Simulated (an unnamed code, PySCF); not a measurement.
System: sum formula BNH (charge +1, singlet). It need not be the lowest isomer of its formula. 
Coordinates optimised at B3LYP-D3(BJ)/def2-TZVP (unnamed code):
```
N
B 1 1.1994
H 1 1.0104 2 180.00
```
Charge +1, spin multiplicity 1.

Total electronic energies in hartree. Cores are frozen in the correlated levels unless marked. No spin-orbit coupling. Non-relativistic unless marked X2C. CBS(X,Y): correlation extrapolated as X^-3; Hartree-Fock from the larger set (for Q and 5 zeta extrapolated as (X+1)exp(-9√X)).

The Hartree-Fock reference is unstable (checked in the largest basis), which strains HF and MP2. 

```csv
level,program,energy (Eh)
HF/6-31G*,unnamed code,-79.21665
HF/cc-pVTZ,unnamed code,-79.24607
RI-HF/cc-pVTZ,unnamed code,-79.24604
RI-HF/cc-pVQZ,unnamed code,-79.25187
PBE-D3(BJ)/def2-TZVPD,unnamed code + dftd3,-79.60783
BLYP-D3(BJ)/def2-TZVPD,unnamed code + dftd3,-79.70063
BLYP-D4/def2-TZVPD,unnamed code + dftd4,-79.69981
TPSS-D3(BJ)/def2-TZVPD,PySCF + dftd3,-79.72625
r2SCAN/def2-TZVPD,unnamed code,-79.65782
B3LYP/def2-TZVPD,PySCF,-79.71487
PBE0-D4/def2-TZVP,unnamed code + dftd4,-79.60706
HSE06-D4/def2-TZVPD,unnamed code + dftd4,-79.60301
HSE06/def2-TZVPD,unnamed code,-79.60255
CAM-B3LYP/def2-TZVPD,unnamed code,-79.66596
B2GP-PLYP/def2-TZVPD,unnamed code,-79.63090
B2PLYP-D4/def2-TZVPD,unnamed code + dftd4,-79.65010
RI-MP2/cc-pVTZ,unnamed code,-79.51972
"RI-MP2/CBS(cc-pVTZ,cc-pVQZ)",unnamed code,-79.5568
CCSD/6-31G,unnamed code,-79.36667
CCSD/cc-pVDZ,unnamed code,-79.45954
X2C-CCSD(T)/cc-pVTZ-DK,unnamed code,-79.57332
"CCSD(T)/CBS(def2-TZVPP,def2-QZVPP)",unnamed code,-79.5718
"CCSD(T)/CBS(cc-pVQZ,cc-pV5Z)",unnamed code,-79.5719
```

Totals of different functionals don't rank their quality; only differences between species are comparable.
